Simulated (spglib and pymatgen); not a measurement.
Space group I-42d (No. 122); a = b = 4.5614 Å, c = 8.3921 Å, α = β = γ = 90.00°

| atom | site | symmetry | x | y | z |
|---|---|---|---|---|---|
| Li | 4b | -4.. | 0.0000 | 0.0000 | 0.5000 |
| Mn | 4a | -4.. | 0.0000 | 0.0000 | 0.0000 |
| N | 8d | .2. | 0.2500 | 0.3185 | 0.3750 |

All N atoms are moved by 0.15 Å along [100], the rest is kept.

Problem. What space group results, and how do the sites split?

Solution. Monoclinic, point group 2 (order 2, from 8), Pearson symbol mS16. Geometry alone; nothing is said of energy. Sites in one of the equivalent settings:

Space group C2 (No. 5); a = 9.552 Å, b = c = 4.561 Å, α = γ = 90.00°, β = 118.53°

```json
[
 {"atom": "Li", "site": "4c", "symmetry": "1", "x": "0.1250", "y": "0.3750", "z": "0.3750"},
 {"atom": "Mn", "site": "4c", "symmetry": "1", "x": "0.3750", "y": "0.3750", "z": "0.1250"},
 {"atom": "N", "site": "2a", "symmetry": "2", "x": "0.0000", "y": "0.0236", "z": "0.0000"},
 {"atom": "N", "site": "4c", "symmetry": "1", "x": "0.2500", "y": "0.5921", "z": "0.1815"},
 {"atom": "N", "site": "2b", "symmetry": "2", "x": "0.5000", "y": "0.1606", "z": "0.5000"}
]
```

Structure: Materials Project mp-1246000, relaxed with DFT. Worked out with spglib and pymatgen to 0.01 Å.
